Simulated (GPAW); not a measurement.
# Work function of Sc2NO2 MXene monolayer at several levels, part 2 of 2

How far do functional and basis move the work function of Sc2NO2 MXene monolayer?

GPAW 26.7.0; GPAW, PAW setups; layer in a repeated cell with vacuum, relaxation of atoms and in-plane cell (the session's first sound run).

So far, upper work function (eV): step 3 (the slab's potential, PBE, GPAW) 7.45; step 5 (revPBE) 7.31; step 6 (RPBE) 7.30; step 7 (GPAW, PAW setups) 7.71; step 8 (LDA) 7.81.

## (9) Real-space grid: mode = "fd"

Level of this step: GPAW, PAW setups; slab in vacuum (GPAW).

A real-space grid is a second complete basis, so it checks the plane-wave result.

File run.py:

```python
import json
import numpy as np
from ase import Atoms
from gpaw import GPAW

slab = Atoms(
    ['O', 'Sc', 'N', 'Sc', 'O'],
    positions=[
        [-0.00000, 1.84709, 8.00000],
        [1.59962, 0.92354, 8.80792],
        [0.00000, 0.00000, 10.23949],
        [-0.00000, 1.84709, 11.67108],
        [1.59962, 0.92354, 12.47899]],
    cell=[[3.19925, 0.0, 0.0], [-1.59962, 2.77063, 0.0], [0.0, 0.0, 20.479]],
    pbc=[True, True, False])

slab.calc = GPAW(mode='fd', h=0.18, xc='PBE', kpts={'size': (12, 12, 1), 'gamma': True},
                 occupations={'name': 'fermi-dirac', 'width': 0.05}, nbands='160%',
                 convergence={'density': 1e-05}, maxiter=200,
                 poissonsolver={'dipolelayer': 'xy'},
                 symmetry={'tolerance': 1e-3}, txt='slab.txt')
result = {}
energy = slab.get_potential_energy()
fermi = slab.calc.get_fermi_level()
v = slab.calc.get_electrostatic_potential().mean((0, 1)) - fermi
n = slab.calc.get_pseudo_density().mean((0, 1))
L = slab.cell[2, 2]
z = np.arange(len(v)) * L / len(v)
low, high = slab.positions[:, 2].min(), slab.positions[:, 2].max()
below, above = np.interp([low - 5.8, high + 5.8], z, v)
slopes = [np.interp(x, z, np.gradient(v, z)) for x in (low - 5.8, high + 5.8)]
eps = np.array([[slab.calc.get_eigenvalues(k, s) for k in range(len(slab.calc.get_ibz_k_points()))]
                for s in range(slab.calc.get_number_of_spins())]) - fermi
top, bottom = eps[eps < 0].max(), eps[eps > 0].min()
dipole = slab.get_dipole_moment()[2]
print(f'energy {energy:.4f} eV, Fermi level {fermi:.4f} eV, dipole {dipole:.5f} e A')
print(f'potential 5.8 A off the faces, from the Fermi level: lower {below:.4f} eV, upper {above:.4f} eV')
print(f'slope of the potential there: lower {slopes[0]:.5f}, upper {slopes[1]:.5f} eV/A')
print(f'nearest levels on the mesh: {top:.4f} and {bottom:.4f} eV')
print('magnetic moment', round(slab.get_magnetic_moment(), 3))
result.update(energy=energy, fermi=fermi, dipole=dipole, below=below, above=above, slopes=slopes, edges=[top, bottom],
              z=z.tolist(), v=v.tolist(), n=n.tolist(), positions=slab.positions.tolist(),
              forces=slab.get_forces(apply_constraint=False).tolist(), moments=slab.get_magnetic_moments().tolist())
json.dump(result, open('result.json', 'w'))
```

Started as:

```console
$ OMP_NUM_THREADS=1 OPENBLAS_NUM_THREADS=1 python run.py
```

Output:

```text
energy -40.3328 eV, Fermi level -7.4499 eV, dipole -0.00010 e A
potential 5.8 A off the faces, from the Fermi level: lower 7.4488 eV, upper 7.4510 eV
slope of the potential there: lower -0.00000, upper 0.00000 eV/A
nearest levels on the mesh: -0.0250 and 0.0098 eV
magnetic moment 0.0
```

Wall time 2.1 min (1 thread of INTEL XEON PLATINUM 8581C at 2.30GHz (Emerald Rapids), shared host); peak memory 0.59 GiB.

Numbers from this step:

| Quantity | Value |
| --- | --- |
| dipole along the normal | -9.97e-5 e·Å |
| levels nearest the Fermi level on the mesh | -0.02496, 0.009793 eV from the Fermi level |
| upper work function | 7.451 eV |
| lower work function | 7.449 eV |

Electrostatic potential energy of an electron (without an applied field's), less the Fermi level, planar mean against z:

```tsv
z (Å)	electrostatic potential energy of an electron (without an applied field's), less the Fermi level, planar mean (eV)
0.0	7.45
0.5	7.45
1.0	7.45
1.5	7.45
2.0	7.45
2.5	7.45
3.0	7.45
3.5	7.45
4.0	7.45
4.5	7.45
5.0	7.45
5.5	7.44
6.0	7.42
6.5	7.31
7.0	6.67
7.5	2.89
8.0	-10.2
8.5	-11.5
9.0	-11.9
9.5	-2.54
10.0	-4.52
10.5	-4.07
11.0	-2.83
11.5	-12.2
12.0	-11.3
12.5	-9.86
13.0	3.20
13.5	6.73
14.0	7.32
14.5	7.43
15.0	7.45
15.5	7.45
16.0	7.45
16.5	7.45
17.0	7.45
17.5	7.45
18.0	7.45
18.5	7.45
19.0	7.45
19.5	7.45
20.0	7.45
```

The upper face's work function is 7.451 eV, against 7.449 eV in the first plane-wave PBE run at this geometry.

## (10) Atomic orbitals: mode = "lcao"

Atom-centred orbitals end a few angstrom from the surface, which tests how much the density's tail matters.

Changes to run.py since step 9:

```diff
@@ -16,4 +16,4 @@
 
-slab.calc = GPAW(mode='fd', h=0.18, xc='PBE', kpts={'size': (12, 12, 1), 'gamma': True},
-                 occupations={'name': 'fermi-dirac', 'width': 0.05}, nbands='160%',
+slab.calc = GPAW(mode='lcao', basis='dzp', h=0.18, xc='PBE', kpts={'size': (12, 12, 1), 'gamma': True},
+                 occupations={'name': 'fermi-dirac', 'width': 0.05}, nbands='120%',
                  convergence={'density': 1e-05}, maxiter=200,
```

Output:

```text
energy -37.7363 eV, Fermi level -7.5449 eV, dipole -0.00010 e A
potential 5.8 A off the faces, from the Fermi level: lower 7.5438 eV, upper 7.5459 eV
slope of the potential there: lower 0.00000, upper 0.00000 eV/A
nearest levels on the mesh: -0.0252 and 0.0101 eV
magnetic moment 0.0
```

The job ended after 3.7 min (1 thread; peak memory 0.3 GiB).

Numbers from this step:

```
dipole along the normal                    : -1.00e-4 e·Å
levels nearest the Fermi level on the mesh : -0.02516, 0.01008 eV from the Fermi level
upper work function                        : 7.546 eV
lower work function                        : 7.544 eV
```

Electrostatic potential energy of an electron (without an applied field's), less the Fermi level, planar mean against z:

```tsv
z (Å)	electrostatic potential energy of an electron (without an applied field's), less the Fermi level, planar mean (eV)
0.0	7.54
0.5	7.54
1.0	7.54
1.5	7.54
2.0	7.54
2.5	7.54
3.0	7.54
3.5	7.54
4.0	7.54
4.5	7.54
5.0	7.54
5.5	7.53
6.0	7.51
6.5	7.41
7.0	6.77
7.5	2.90
8.0	-10.3
8.5	-11.6
9.0	-12.0
9.5	-2.61
10.0	-4.58
10.5	-4.12
11.0	-2.90
11.5	-12.3
12.0	-11.4
12.5	-9.97
13.0	3.21
13.5	6.83
14.0	7.42
14.5	7.52
15.0	7.54
15.5	7.54
16.0	7.55
16.5	7.55
17.0	7.55
17.5	7.55
18.0	7.55
18.5	7.55
19.0	7.55
19.5	7.55
20.0	7.55
```

The upper face's work function is 7.546 eV, against 7.449 eV in the first plane-wave PBE run at this geometry.

## (11) Cost and result by level

Times are for 1 thread of INTEL XEON PLATINUM 8581C at 2.30GHz (Emerald Rapids), shared host. Results by setting:

```tsv
no.	run	upper work function (eV)	lower work function (eV)	time	memory (GiB)
1	pw	7.449	7.447	35 s	0.25
2	vdW DF2	7.982	7.980	47 s	0.43
3	revPBE	7.306	7.304	36 s	0.25
4	RPBE	7.297	7.295	36 s	0.25
5	optPBE vdW	7.710	7.708	48 s	0.43
6	LDA	7.806	7.804	37 s	0.25
7	fd	7.451	7.449	2.1 min	0.59
8	lcao	7.546	7.544	3.7 min	0.3
```

## (12) Side by side

Results and costs are gathered.

This step: comparison of work functions, dipole and cost (GPAW 26.7.0).

Ladder, by row:

```tsv
step	code	work function, upper (eV)	work function, lower (eV)	dipole (e Å)	wall time (s)	peak memory (GiB)	threads
pw	GPAW	7.449	7.447	-9.15e-5	35.22	0.25	1
vdW-DF2	GPAW	7.982	7.98	-9.13e-5	46.55	0.43	1
revPBE	GPAW	7.306	7.304	-9.16e-5	35.59	0.25	1
RPBE	GPAW	7.297	7.295	-9.16e-5	36.01	0.25	1
optPBE-vdW	GPAW	7.71	7.708	-9.14e-5	47.72	0.43	1
LDA	GPAW	7.806	7.804	-9.07e-5	36.73	0.25	1
fd	GPAW	7.451	7.449	-9.97e-5	126.6	0.59	1
lcao	GPAW	7.546	7.544	-1.00e-4	220.1	0.3	1
```

## (13) A changed run

One more run, with changed settings.

This step: GPAW, PAW setups; slab in vacuum (GPAW 26.7.0).

Changes to run.py since step 10:

```diff
@@ -3,3 +3,3 @@
 from ase import Atoms
-from gpaw import GPAW
+from gpaw import GPAW, PW
 
@@ -16,5 +16,5 @@
 
-slab.calc = GPAW(mode='lcao', basis='dzp', h=0.18, xc='PBE', kpts={'size': (12, 12, 1), 'gamma': True},
-                 occupations={'name': 'fermi-dirac', 'width': 0.05}, nbands='120%',
-                 convergence={'density': 1e-05}, maxiter=200,
+slab.calc = GPAW(mode=PW(500), xc='PBE', kpts={'size': (12, 12, 1), 'gamma': True},
+                 occupations={'name': 'fermi-dirac', 'width': 1.0}, nbands='160%',
+                 convergence={'density': 1e-05}, maxiter=50,
                  poissonsolver={'dipolelayer': 'xy'},
```

Output:

```text
energy -38.7207 eV, Fermi level -1.9341 eV, dipole -0.00009 e A
potential 5.8 A off the faces, from the Fermi level: lower 5.9938 eV, upper 5.9960 eV
slope of the potential there: lower -0.00941, upper 0.00941 eV/A
nearest levels on the mesh: -0.5818 and 2.8884 eV
magnetic moment 0.0
```

The job ended after 54 s (1 thread; peak memory 0.26 GiB).

The run finished. A setting was moved off its sound value on purpose, so it serves as a test and not as the result.

The fault put into the input: a smearing of electronvolts (width = 1.0).

Side by side:

```tsv
quantity	this run	sound run	difference
upper work function (eV)	5.9960	7.4494	-1.45
lower work function (eV)	5.9938	7.4472	-1.45
```

One result that differs is the lower work function, 5.99 eV against 7.45 eV.

## (14) Results

| Item | Value |
| --- | --- |
| work function, both faces | 7.45 eV |
| dipole along the normal | -9.1e-5 e Å |

What this shows: With plane waves and PBE the work function is 7.45 eV on the upper face and 7.45 eV on the lower. Over the sound runs of the table the upper face's work function spans 7.297 (RPBE) to 7.982 eV (vdW-DF2). The cell holds an odd number of electrons, so without spin polarisation it must come out metallic and without a moment, whatever its true state. The layer's cell and atoms come from the relaxation; spin-orbit coupling and temperature are left out.

[Logs are printed without paths, hosts, clocks, repeated set-up lines and the standing remarks that a program may print on its own settings, such as how far it seeks lower states.]

[Hosts, paths, dates, database ids (printed as entryN), source tags and the programs' standing remarks are cut or masked in the printed files.]
